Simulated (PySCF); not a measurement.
Gas-phase reaction: 3 H2O + 3 GaH ⇌ Ga(OH)3 + Ga2H6

Energies from PySCF, thermal terms from the rigid-rotor harmonic-oscillator model, ideal gas at 1 bar. † marks an energy on the PBE0/def2-TZVP geometry and frequencies; other levels use their own. MP2 and CCSD(T) freeze the core. All species are closed-shell singlets. Ga: all electrons, no relativistic terms. GaH, Ga(OH)3, Ga2H6: computed as isolated molecules; such fragments, hydroxides, amides, oligomers or adducts are transient or little studied in the gas. MP2 isn't extrapolated to the basis-set limit. CCSD(T) isn't extrapolated to the basis-set limit.

```json
[
 {"level": "BLYP/def2-TZVP†", "ΔH°(298 K), kJ": "?"},
 {"level": "CCSD(T)/def2-SVP†", "ΔH°(298 K), kJ": "-522"},
 {"level": "MP2/def2-TZVPP†", "ΔH°(298 K), kJ": "-583"},
 {"level": "PBE/def2-SVP", "ΔH°(298 K), kJ": "-539"},
 {"level": "PBE/def2-TZVP†", "ΔH°(298 K), kJ": "-486"},
 {"level": "PBE0/def2-SVP†", "ΔH°(298 K), kJ": "?"},
 {"level": "ωB97M-V/def2-TZVP†", "ΔH°(298 K), kJ": "?"}
]
```

**Question.** Some entries are withheld; supply them.

**Answer.** 
- BLYP/def2-TZVP†, ΔH°(298 K), kJ: -391
- PBE0/def2-SVP†, ΔH°(298 K), kJ: -546
- ωB97M-V/def2-TZVP†, ΔH°(298 K), kJ: -495
